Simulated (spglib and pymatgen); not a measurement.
Space group Ia-3 (No. 206); a = b = c = 10.386 Å, α = β = γ = 90.00°

```json
[
 {"atom": "Tm", "site": "8b", "symmetry": ".-3.", "x": "0.2500", "y": "0.2500", "z": "0.2500"},
 {"atom": "Tm", "site": "24d", "symmetry": "2..", "x": "0.0000", "y": "0.2500", "z": "0.4670"},
 {"atom": "O", "site": "48e", "symmetry": "1", "x": "0.1086", "y": "0.3480", "z": "0.1203"}
]
```

Primitive lattice vectors (Å):
```
-5.1930   5.1930   5.1930
 5.1930  -5.1930   5.1930
 5.1930   5.1930  -5.1930
```

Q: Compute the reciprocal basis b1, b2, b3 (a_i·b_j = 2π δ_ij).

A: rows in 1/Å:
```
0.0000  0.6050  0.6050
0.6050  0.0000  0.6050
0.6050  0.6050  0.0000
```

Zone volume 0.4428 Å⁻³.

Q: How many irreducible k-points remain of a Γ-centred 3×3×3 mesh, with time reversal?

A: 4 of 27.

Structure: Materials Project mp-1767, relaxed with DFT. (spglib and pymatgen; tolerance 0.01 Å.)
